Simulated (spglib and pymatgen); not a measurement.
Film: Cs2RbTlF6, Fm-3m (No. 225), a = b = c = 9.7820 Å, α = β = γ = 90.00°.

Substrate: SrTiO3, Pm-3m (No. 221), a = b = c = 3.9127 Å, α = β = γ = 90.00°; face (111).

Task: Find a small coincidence cell for low-index faces of Cs2RbTlF6 on SrTiO3 (111), and its misfit.

Result: This is not unique; one that fits is lattice matching after Zur and McGill, cells up to 250 Å², about 3 % in length and 1 % in angle, strain as put on the film; geometry alone, chemistry at the interface ignored.

```json
[
 {"film face": "(001)", "film meshes": "5", "substrate meshes": "9", "area (Å²)": "238.6", "side 1 (Å)": "9.58", "side 2 (Å)": "25.36", "angle (°)": "79.1", "strain 1 (%)": "-2.0", "strain 2 (%)": "+1.7"},
 {"film face": "(110)", "film meshes": "none", "substrate meshes": "–", "area (Å²)": "–", "side 1 (Å)": "–", "side 2 (Å)": "–", "angle (°)": "–", "strain 1 (%)": "–", "strain 2 (%)": "–"},
 {"film face": "(111)", "film meshes": "none", "substrate meshes": "–", "area (Å²)": "–", "side 1 (Å)": "–", "side 2 (Å)": "–", "angle (°)": "–", "strain 1 (%)": "–", "strain 2 (%)": "–"},
 {"film face": "(211)", "film meshes": "none", "substrate meshes": "–", "area (Å²)": "–", "side 1 (Å)": "–", "side 2 (Å)": "–", "angle (°)": "–", "strain 1 (%)": "–", "strain 2 (%)": "–"}
]
```

SrTiO3: Coordinates from mp-5229 of the Materials Project (computed, not measured).

The structure is the DFT-relaxed one (GGA, GGA+U or r2SCAN) of Materials Project entry mp-989567. By spglib and pymatgen, symprec 0.01 Å.
